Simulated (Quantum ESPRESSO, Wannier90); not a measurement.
Wannier functions of FeNi3 (Cu3Au type)

```xyz
4
Lattice="3.5104 0.0000 0.0000 0.0000 3.5104 0.0000 0.0000 0.0000 3.5104" Properties=species:S:1:pos:R:3 pbc="T T T"
Fe     0.0000     0.0000     0.0000
Ni     0.0000     1.7552     1.7552
Ni     1.7552     0.0000     1.7552
Ni     1.7552     1.7552     0.0000
```
Starting moments (μB, in the order of the record's atoms Fe Ni Ni Ni): 4.0 2.0 2.0 2.0.

Structure: Materials Project mp-1418, symmetrised, not relaxed again. COD (Crystallography Open Database) has an entry of this formula and space group (matched by these alone). Method: PBE plane waves in Quantum ESPRESSO 7.5 (PseudoDojo norm-conserving files, 79 Ry, spinors with spin-orbit coupling, ferromagnetic start along z), Bloch states on a 4×4×4 mesh through Γ, Wannier90 4.0.1. Density: 12×12×12 mesh, cold smearing 0.01 Ry. Only the ferromagnetic state was computed; other magnetic orders were not tried.

A tight-binding model is made by disentanglement and projection with no localisation steps (num_iter = 0), so the 72 orbitals stay atom-like: hydrogen-like Fe: s;p;d; Ni: s;p;d, axes along x, y, z; frozen window up to 3.00 eV relative to the Fermi level. It follows pw.x to 20 meV rms for states up to 1.0 eV relative to the Fermi level. Matrix elements depend on this choice of orbitals and windows.

**Question.** What are the on-site energies relative to the Fermi level, and how fast do the hoppings decay?

**Answer.** 
```csv
atom,orbitals,energy (eV)
Fe1,s↑,8.38
Fe1,s↓,9.23
Fe1,pz↑ px↑ py↑,14.26
Fe1,pz↓ px↓ py↓,14.81
Fe1,dz2↑ dx2-y2↑,-3.30
Fe1,dz2↓ dx2-y2↓,0.02
Fe1,dxz↑ dyz↑ dxy↑,-3.18
Fe1,dxz↓ dyz↓ dxy↓,-0.27
Ni2,s↑,7.67
Ni2,s↓,7.83
Ni2,pz↑ px↓ py↑,13.98
Ni2,pz↓ py↓,13.96
Ni2,px↑,14.03
Ni2,dz2↑,-2.32
Ni2,dz2↓ dxz↓ dx2-y2↓ dxy↓,-1.63
Ni2,dxz↑ dxy↑,-2.47
Ni2,dyz↑,-2.42
Ni2,dyz↓,-1.75
Ni2,dx2-y2↑,-2.24
Ni3,s↑,7.67
Ni3,s↓,7.83
Ni3,pz↑ px↑ py↓,13.98
Ni3,pz↓ px↓,13.96
Ni3,py↑,14.03
Ni3,dz2↑,-2.32
Ni3,dz2↓ dyz↓ dx2-y2↓ dxy↓,-1.63
Ni3,dxz↑,-2.42
Ni3,dxz↓,-1.75
Ni3,dyz↑ dxy↑,-2.47
Ni3,dx2-y2↑,-2.24
Ni4,s↑,7.67
Ni4,s↓,7.83
Ni4,pz↑,14.03
Ni4,pz↓ px↑ py↑,13.99
Ni4,px↓ py↓,13.96
Ni4,dz2↑,-2.19
Ni4,dz2↓,-1.62
Ni4,dxz↑ dyz↑,-2.47
Ni4,dxz↓ dyz↓ dx2-y2↓,-1.64
Ni4,dx2-y2↑,-2.36
```

```json
[
 {"distance of the centres (Å)": "2–3", "largest modulus (eV)": "2.2"},
 {"distance of the centres (Å)": "3–4", "largest modulus (eV)": "0.28"},
 {"distance of the centres (Å)": "4–5", "largest modulus (eV)": "0.32"},
 {"distance of the centres (Å)": "5–6", "largest modulus (eV)": "0.11"},
 {"distance of the centres (Å)": "6–7", "largest modulus (eV)": "0.044"}
]
```
